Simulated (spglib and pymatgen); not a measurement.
Space group Pbam (No. 55); a = 7.534 Å, b = 15.403 Å, c = 3.892 Å, α = 90.00°, β = 90.00°, γ = 90.00°

| atom | site | symmetry | x | y | z |
|---|---|---|---|---|---|
| La | 4g | ..m | 0.1073 | 0.2835 | 0.0000 |
| La | 4g | ..m | 0.2545 | 0.0360 | 0.0000 |
| In | 4h | ..m | 0.4241 | 0.3709 | 0.5000 |
| Ni | 4h | ..m | 0.0566 | 0.4266 | 0.5000 |
| Ni | 4h | ..m | 0.3074 | 0.1803 | 0.5000 |

Problem. How many optical modes are there at Γ, of which symmetry, and which show in IR and Raman spectra?

Solution. Point group mmm, 20 atoms in the primitive cell, 60 modes. Γ = 10Ag + 10B1g + 5B2g + 5B3g + 5Au + 5B1u + 10B2u + 10B3u. Acoustic: B1u + B2u + B3u. IR active: 4B1u + 9B2u + 9B3u. Raman active: 10Ag + 10B1g + 5B2g + 5B3g. Silent: 5Au. (Labels as in phonopy's character tables, standard setting.)

Structure: Materials Project mp-1106017, relaxed with DFT. By spglib and pymatgen, symprec 0.01 Å.
